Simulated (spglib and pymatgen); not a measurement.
**CeSi₃Ir in I4mm**

Space group I4mm (No. 107); a = 4.238 Å, b = 4.238 Å, c = 9.840 Å, α = 90.00°, β = 90.00°, γ = 90.00°

| atom | site | symmetry | x | y | z |
|---|---|---|---|---|---|
| Ce | 2a | 4mm | 0.0000 | 0.0000 | 0.0004 |
| Si | 2a | 4mm | 0.0000 | 0.0000 | 0.4172 |
| Si | 4b | 2mm. | 0.0000 | 0.5000 | 0.2669 |
| Ir | 2a | 4mm | 0.0000 | 0.0000 | 0.6575 |

Problem. How many optical modes are there at Γ, of which symmetry, and which show in IR and Raman spectra?

Solution. Point group 4mm, 5 atoms in the primitive cell, 15 modes. Γ = 4A1 + B1 + 5E. Acoustic: A1 + E. IR active: 3A1 + 4E. Raman active: 3A1 + B1 + 4E. Silent: none. (Labels as in phonopy's character tables, standard setting.)

Structure: Materials Project mp-1068906, relaxed with DFT. Analysis: spglib and pymatgen, 0.01 Å.
